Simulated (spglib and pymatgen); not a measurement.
HoAlNi4 structure problem

The cell below is in an arbitrary setting: basis, origin, orientation and order of atoms are not standard.

```
CELL_PARAMETERS angstrom
     -2.47454     4.16179    -3.97900
      4.94908     0.00000     3.97900
     -2.47454    -4.16179    -3.97900
ATOMIC_POSITIONS crystal
  Al 0.58759 0.75618 0.83865
  Ho 0.58759 0.25618 0.83865
  Ni 0.58759 0.25618 0.33865
  Ni 0.91910 0.25618 0.50714
  Ni 0.08759 0.25618 0.83865
  Ni 0.25608 0.25618 0.17016
```

### Question
What is the symmetry of this crystal? Give space group, standard cell and sites.

### Answer
Orthorhombic, point group mmm, Pearson symbol oS12; the primitive cell holds 6 atoms. Sites, in one of the equivalent choices of origin:

Space group Cmmm (No. 65); a = 4.9491 Å, b = 8.3236 Å, c = 3.9790 Å, α = 90.00°, β = 90.00°, γ = 90.00°

```
atom  site  symmetry       x       y       z
----  ----  --------  ------  ------  ------
Ho      2a       mmm  0.0000  0.0000  0.0000
Al      2c       mmm  0.0000  0.5000  0.5000
Ni      4i       m2m  0.0000  0.3315  0.0000
Ni      4f     ..2/m  0.2500  0.2500  0.5000
```

Structure: Materials Project mp-1223899, relaxed with DFT. Analysis: spglib and pymatgen, 0.01 Å.
